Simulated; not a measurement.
Subject: the strain energy of GaP, cell A over cell B. The value is E(A) − E(B), in meV per atom.

A: GaP (wurtzite, P6₃mc), 4 atoms in the cell, strained: lattice held at the given values; this is a cell whose start was taken from, or built on, an entry of a structure database, and that this text hasn't matched to a measured one, k-point mesh 9×9×5 on the run's own vectors.
```
GaP
1.0
    3.99539     0.00000     0.00000
   -1.99769     3.46011     0.00000
    0.00000     0.00000     6.20627
Ga P
2 2
Direct
  0.66667   0.33333   0.49613
  0.33333   0.66667   0.99613
  0.66667   0.33333   0.87787
  0.33333   0.66667   0.37787
```

B: GaP (wurtzite, P6₃mc), 4 atoms in the cell, strained: lattice held at the given values; this is a cell whose start was taken from, or built on, an entry of a structure database, and that this text hasn't matched to a measured one, k-point mesh 9×9×5 on the run's own vectors.
```xyz
4
Lattice="3.8417 0.0000 0.0000 -1.9209 3.3270 0.0000 0.0000 0.0000 6.3329" Properties=species:S:1:pos:R:3 pbc="T T T"
Ga     1.9209     1.1090     3.1668
Ga     0.0000     2.2180     0.0003
P      1.9209     1.1090     5.5347
P      0.0000     2.2180     2.3682
```

Plane-wave PAW calculations with the program, its PAW set soft_1, cutoff 420 eV, 500 eV for r2SCAN. The structures are at rest with PBE, within the held lattices; other levels are single points on them. HSE06 runs on coarser k-point meshes, mended by the PBE difference between the two meshes. Neutral cells; Fermi-Dirac smearing of at most 0.05 eV in the solids, energies taken to zero width. The lattices are those relaxed with PBE or held as stated, so at other levels the solids can be strained, which adds to the spread. A dispersion term (D3(BJ), or D4 for r2SCAN) was computed beside these levels and is taken off wherever the name lacks it. Space groups of crystals are read within 0.01 Å. No zero-point or thermal terms.

Task: Give the value at the level r2SCAN.

Result: 40 meV/atom for A less B, so GaP (wurtzite, P6₃mc) (B) lies lower.

Task: What do the other levels give, and how wide is the spread?

Result: 
```tsv
Method	value (meV/atom)	less r2SCAN
PBE	19	-21
HSE06	34	-6
```

The levels shown span 21 meV/atom, from PBE (19) to r2SCAN (40).
